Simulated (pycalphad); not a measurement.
Computed with pycalphad from the COST 507 light-alloy database (1999), at 1 atm. The data set is of 1999 and partly superseded. The system is extrapolated from its subsystems; higher-order compounds may be missing. Phase fractions are per mole of atoms.

### Question
Give the equilibrium state of Mg-1.19Al-1.51Cr-2.29Cu (at.%) at 500 K.

### Answer
```
T = 500.00 K, P = 101325 Pa, N = 1 mol of atoms
G = -18748 J/mol, H = 4270 J/mol, S = 46.04 J/(mol K)  (SER reference)
chemical potentials (J/mol): Mg -17789, Al -46882, Cr -16057, Cu -45682
phase             fraction      x(Mg)      x(Al)      x(Cr)      x(Cu)
HCP_A3              0.9163     0.9999    6.8e-05   1.14e-05   6.93e-06
CUMG2               0.0406     0.6667       none       none     0.3333
ALCR2               0.0226       none     0.3333     0.6667       none
LAVES_C15           0.0205     0.3335     0.2095   1.52e-05     0.4569
```

### Question
Give the equilibrium state of Mg-1.19Al-1.51Cr-2.29Cu (at.%) at 1250 K.

### Answer
liquid, fraction 0.983, with 1.00 Al, 0.01 Cr, 2.3 Cu at.%; bcc, fraction 0.017, with 12.3 Al, 87.7 Cr, <0.01 Cu at.%.

Database names, with the compositions (at.%) that they take in these runs: ALCR2: Cr 67 Al 33; LAVES_C15: Cu 45-47 Mg 33 Al 19-22; CUMG2: Mg 67 Cu 33. HCP_A3 is hcp. An entry "none" or "no" means that the model of the phase leaves that element out.
